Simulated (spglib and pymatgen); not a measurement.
# CsSnPS₄ in Pnma

```cif
data_Cs4P4S16Sn4
_chemical_formula_sum 'Cs4 Sn4 P4 S16'
_space_group_name_H-M_alt 'Pnma'
_space_group_IT_number 62
_space_group_name_Hall '-P 2ac 2n'
_cell_length_a 18.45751
_cell_length_b 6.92180
_cell_length_c 6.32534
_cell_angle_alpha 90.000
_cell_angle_beta 90.000
_cell_angle_gamma 90.000
loop_
_atom_site_label
_atom_site_type_symbol
_atom_site_symmetry_multiplicity
_atom_site_Wyckoff_symbol
_atom_site_fract_x
_atom_site_fract_y
_atom_site_fract_z
_atom_site_occupancy
Cs1 Cs 4 c 0.29907 0.25000 0.42743 1
Sn1 Sn 4 c 0.02142 0.25000 0.71570 1
P1 P 4 c 0.09475 0.25000 0.21920 1
S1 S 4 c 0.48532 0.25000 0.35119 1
S2 S 8 d 0.11809 0.00933 0.39364 1
S3 S 4 c 0.15064 0.25000 0.93671 1
```

Task: How many optical modes are there at Γ, of which symmetry, and which show in IR and Raman spectra?

Result: Point group mmm, 28 atoms in the primitive cell, 84 modes. Γ = 13Ag + 8B1g + 13B2g + 8B3g + 8Au + 13B1u + 8B2u + 13B3u. Acoustic: B1u + B2u + B3u. IR active: 12B1u + 7B2u + 12B3u. Raman active: 13Ag + 8B1g + 13B2g + 8B3g. Silent: 8Au. (Labels as in phonopy's character tables, standard setting.)

Coordinates from mp-1193634 of the Materials Project (computed, not measured). Analysis: spglib and pymatgen, 0.01 Å.
